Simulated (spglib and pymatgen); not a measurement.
```cif
data_Ir4Sb4Yb4
_chemical_formula_sum 'Yb4 Sb4 Ir4'
_space_group_name_H-M_alt 'Pnma'
_space_group_IT_number 62
_space_group_name_Hall '-P 2ac 2n'
_cell_length_a 7.26303
_cell_length_b 4.59366
_cell_length_c 7.77377
_cell_angle_alpha 90.000
_cell_angle_beta 90.000
_cell_angle_gamma 90.000
loop_
_space_group_symop_operation_xyz
  'x, y, z'
  '-x, -y, -z'
  '-x+1/2, -y, z+1/2'
  'x+1/2, y, -z+1/2'
  'x+1/2, -y+1/2, -z+1/2'
  '-x+1/2, y+1/2, z+1/2'
  '-x, y+1/2, -z'
  'x, -y+1/2, z'
loop_
_atom_site_label
_atom_site_type_symbol
_atom_site_symmetry_multiplicity
_atom_site_Wyckoff_symbol
_atom_site_fract_x
_atom_site_fract_y
_atom_site_fract_z
_atom_site_occupancy
Yb1 Yb 4 c 0.01798 0.25000 0.69415 1
Sb1 Sb 4 c 0.17888 0.25000 0.08252 1
Ir1 Ir 4 c 0.29878 0.25000 0.40558 1
```

Problem. Do the factor-group analysis of the Γ-point phonons.

Solution. Point group mmm, 12 atoms in the primitive cell, 36 modes. Γ = 6Ag + 3B1g + 6B2g + 3B3g + 3Au + 6B1u + 3B2u + 6B3u. Acoustic: B1u + B2u + B3u. IR active: 5B1u + 2B2u + 5B3u. Raman active: 6Ag + 3B1g + 6B2g + 3B3g. Silent: 3Au. (Labels as in phonopy's character tables, standard setting.)

Problem. State what symmetry allows for the dielectric, piezoelectric and elastic tensors.

Solution. 
```
Property                                                                                Value
------------------------  -------------------------------------------------------------------
Point group                                                                               mmm
Centre of inversion                                                                       yes
Chiral (Sohncke) group                                                                     no
Spontaneous polarisation                                                            forbidden
Dielectric tensor                                       3 independent; non-zero ε11, ε22, ε33
Piezoelectric tensor                                                                 all zero
Elastic tensor            9 independent; non-zero C11, C12, C13, C22, C23, C33, C44, C55, C66
```

(Cartesian frame: a along x, b in the xy plane; Voigt indices.)

Coordinates from mp-1102313 of the Materials Project (computed, not measured). Analysis: spglib and pymatgen, 0.01 Å.
